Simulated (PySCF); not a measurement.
Gas-phase reaction: 6 BOCl ⇌ 3 BO + O3 + 3 BCl2

Method: PySCF energies plus ideal-gas RRHO corrections (1 bar). 'Table' is the NASA 1993 thermochemical table (part measured, part estimated). After a fit of one offset per element over all species, the range-separated, M06-2X, PBE0/def2-QZVP and CCSD(T)/def2-TZVPP enthalpies, where run, lie to one side of the table for BOCl (-56 kJ/mol), BO (+18 kJ/mol), O3 (+19 kJ/mol), BCl2 (+48 kJ/mol): a fault of the table's entry, another state or a shared error of the levels is possible; this was not checked at source. † marks an energy on the PBE0/def2-TZVP geometry and frequencies; other levels use their own. MP2 and CCSD(T) freeze the core. 6-31G* has spherical d functions here. Open shells (unrestricted): BO (multiplicity 2), BCl2 (multiplicity 2); the rest are closed-shell singlets. B3LYP is the form with VWN-RPA correlation. For this reaction the table lies outside the span of B3LYP, CCSD(T), M06-2X, MP2, PBE0, r2SCAN, ωB97M-V, ωB97X-V in their largest bases here; which side is off was not settled. MP2 isn't extrapolated to the basis-set limit. CCSD(T) isn't extrapolated to the basis-set limit. Strong static correlation: O3. The table's entry may be an old estimate for BOCl, BO, BCl2 (not checked at source). Warning, large T1 diagnostic: O3 (CCSD(T)/def2-SVP†, CCSD(T)/def2-TZVPP†).

```tsv
level	ΔH°(298 K), kJ
table	1801.1
B3LYP/6-31G*	2282.5
CCSD(T)/def2-SVP†	2311.8
CCSD(T)/def2-TZVPP†	2283.3
HF/6-31G*	2173.0
M06-2X/def2-TZVP†	…
MP2/def2-SVP†	…
PBE/def2-SVP	…
PBE0/def2-QZVP†	2239.1
PBE0/def2-SVP†	2263.7
r2SCAN/def2-TZVP†	2174.1
ωB97X-V/def2-TZVP†	…
```

Task: Fill in the missing entries.

Result: 
- M06-2X/def2-TZVP†, ΔH°(298 K), kJ: 2307.3
- MP2/def2-SVP†, ΔH°(298 K), kJ: 2358.4
- PBE/def2-SVP, ΔH°(298 K), kJ: 2202.1
- ωB97X-V/def2-TZVP†, ΔH°(298 K), kJ: 2318.0
